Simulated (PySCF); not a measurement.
Gas-phase reaction: CH₂NH + 6 CH₃ = CH₃NH₂ + 2 C₃H₈

Computed with PySCF (xtb for GFN2) and rigid-rotor harmonic-oscillator thermochemistry at 1 bar. † marks an energy on the PBE0/def2-TZVP geometry and frequencies; other levels use their own. CCSD(T) freezes the core. 6-31G* has spherical d functions here. Open shells (unrestricted): CH₃ (multiplicity 2); the rest are closed-shell singlets. GFN2 has no spin-polarisation term. B3LYP is the form with VWN-RPA correlation. CH₂NH: computed as isolated molecules; such fragments, hydroxides, amides, oligomers or adducts are transient or little studied in the gas. CCSD(T) isn't extrapolated to the basis-set limit; its ΔH°(298 K) is -1177.8 kJ in def2-SVP and -1170.2 kJ in def2-TZVPP. The harmonic model lacks anharmonicity and excited electronic states, which grow with temperature; levels with a mode under 35 cm⁻¹ are left out. Internal rotation in CH₃NH₂, C₃H₈ is treated as a harmonic vibration of one conformer, which makes the entropy rough.

ΔH° and ΔS° at 298 K: B3LYP/6-31G* -1169 kJ, -624 J/K; CCSD(T)/def2-SVP† -1178 kJ, -618 J/K; GFN2-xTB -1665 kJ, -618 J/K; PBE/def2-SVP -1251 kJ, -623 J/K.

**Question.** With the heat capacities included, give log10 K (1 bar) at 600, 800, 1400, 1600, 2500 K from B3LYP/6-31G*, CCSD(T)/def2-SVP†, GFN2-xTB, PBE/def2-SVP.

**Answer.** 
| T (K) | B3LYP/6-31G* | CCSD(T)/def2-SVP† | GFN2-xTB | PBE/def2-SVP |
|---|---|---|---|---|
| 600 | 68.5 | 69.6 | 112.0 | 75.7 |
| 800 | 42.7 | 43.7 | 75.3 | 48.2 |
| 1400 | 9.7 | 10.5 | 28.5 | 13.0 |
| 1600 | 4.3 | 5.1 | 20.7 | 7.3 |
| 2500 | -9.0 | -8.2 | 1.6 | -6.9 |
